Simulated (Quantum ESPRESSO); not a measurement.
Quadrupole interaction in K$_{2}$NaSbF$_{6}$

```
K2NaF6Sb
1.0
    0.00000     4.47544     4.47544
    4.47544     0.00000     4.47544
    4.47544     4.47544     0.00000
K Na Sb F
2 1 1 6
Direct
  0.75000   0.75000   0.75000
  0.25000   0.25000   0.25000
  0.50000   0.50000   0.50000
  0.00000   0.00000   0.00000
  0.75452   0.24548   0.24548
  0.24548   0.75452   0.75452
  0.24548   0.75452   0.24548
  0.75452   0.24548   0.75452
  0.24548   0.24548   0.75452
  0.75452   0.75452   0.24548
```
The cell comes from the Materials Project (a computed structure). It is K2NaSbF6 in Fm-3m; whether this form has been observed was not checked. Stability against distortions was not tested.

Convention: |Vzz| is the largest principal value, η_Q = (Vxx − Vyy)/Vzz, |C_Q| = |eQVzz/h|. Cores are frozen. Against all-electron runs on small test molecules, this scheme's |Vzz| missed by −6 to +4 % (−29 % in KF) on F.

Quadrupole moments taken as inputs (sizes, barn, from the tables of PySCF and pymatgen): ³⁹K 0.0585, ²³Na 0.104, ¹²¹Sb 0.543.

Task: What do the calculations give at each independent site (field gradients by PBE PAW (JTH datasets; density from pw.x of a modified build of Quantum ESPRESSO, gradients reconstructed from it by a script), 30 Ha, k-mesh 5×5×5 through Γ)?

Result: 
```csv
site,site symmetry,Vzz (10²¹ V/m²),η_Q,∣C_Q∣ (MHz)
"K (atoms 1, 2)",-43m,0,–,0 (³⁹K)
Na (atom 3),m-3m,0,–,0 (²³Na)
Sb (atom 4),m-3m,0,–,0 (¹²¹Sb)
"F (atoms 5, 6, 7, 8, 9, 10)",4mm,4.74,0.00,–
```
